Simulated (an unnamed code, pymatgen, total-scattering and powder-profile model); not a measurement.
## Which form of SbP?

Calculated pattern (pymatgen): kinematic powder X-ray diffraction, neutral independent atoms without anomalous dispersion, Lorentz-polarisation factor of an unpolarised beam without monochromator, isotropic B of 1.2 Å² (Sb) and 1.5 Å² (P). In this Laue class inequivalent planes fall at the same angle; a line is named by one strong member, which may differ between radiations.

Reference patterns for Cu Kα (mean) X-rays, λ = 1.54184 Å (the strongest 22 lines at most, each phase's strongest in the range = 100):

A. SbP: R-3m, a = 3.914 Å, c = 9.740 Å, 6 atoms in the cell, 5.89 g/cm³.

d 3.247 Å (18, 003), d 3.201 Å (52, 101), d 2.782 Å (100, 012), d 1.978 Å (33, 104), d 1.957 Å (32, 110), d 1.689 Å (7.2, 015), d 1.676 Å (14, 113), d 1.670 Å (6.9, 021), d 1.623 Å (5.4, 006), d 1.601 Å (15, 202), d 1.391 Å (8.8, 024), d 1.287 Å (2.5, 107), d 1.279 Å (2.4, 205), d 1.270 Å (4.7, 211), d 1.249 Å (11, 116), d 1.239 Å (11, 122), d 1.146 Å (4.1, 018)

B. SbP: R3m, a = 3.925 Å, c = 10.082 Å, 6 atoms in the cell, 5.66 g/cm³.

```
2θ (°)   d (Å)      I  hkl
 26.52  3.3608   22.6  003
 27.70  3.2209   52.9  101
 31.75  2.8182  100.0  012
 44.76  2.0246   32.4  104
 46.26  1.9624   32.1  110
 52.79  1.7342   10.8  015
 54.12  1.6946   16.4  113
 54.62  1.6804    4.9  006
 54.78  1.6758    7.0  021
 57.20  1.6104   15.1  202
 66.34  1.4091    8.3  024
 71.09  1.3262    4.6  107
 72.78  1.2995    3.5  205
 74.31  1.2764    9.9  116
 74.45  1.2744    4.8  211
 76.53  1.2449   10.9  122
 81.44  1.1817    3.1  018
 84.68  1.1446    7.4  214
```

All phases are invented structures, not known compounds.

Simulated profile: kinematic lines, pseudo-Voigt shape with a Gaussian part from the instrument and a Lorentzian part 0.9λ/(D cos θ) + 4ε tan θ from the sample; no absorption or asymmetry.

The scan: Cu Kα1+Kα2 X-rays, λ = 1.5406 Å (Kα1); 10° to 80° in steps of 0.013°; instrument width H² = U tan²θ + V tan θ + W with U = 0.0226, V = -0.00329, W = 0.0112 deg²; strongest peak 30000 counts, Poisson noise, background 1 % of it at low angle. Picked peaks:

```
2θ (°)  height
27.486    22.5
27.866    53.6
32.171   100.0
45.878    32.8
46.383    31.6
54.334     7.5
54.745    14.6
56.671     5.1
57.558    13.6
67.268     7.2
73.531     2.1
74.688     4.0
76.147     9.5
76.908     9.1
```

Each line has a Kα2 partner, which isn't picked apart here.

Q: Which form is this?

A (SbP, R-3m): its lines 006 (d = 1.623 Å) at 56.67° and 024 (d = 1.391 Å) at 67.27° stand free of the others.

The sample is form A alone (crystallites of 40 nm).

Measured cost of this study's runs, whether or not they are used above (SbP), all on 4 threads of Arm Neoverse V1, shared host:

| program | run | level | atoms | k-mesh | cutoff | runs | wall time |
| --- | --- | --- | --- | --- | --- | --- | --- |
| pymatgen | X-ray powder pattern | – | – | – | – | 2 | 1.4 to 1.5 s each |
| unnamed code | cell relaxation | PBEsol | 2 | 8×8×8 | 420 eV | 2 | 4.4 to 7.2 s each |

[Logs are printed without paths, hosts, clocks, repeated set-up lines and the standing remarks that a program may print on its own settings, such as how far it seeks lower states.]

[A formula made up here can match a known compound.]
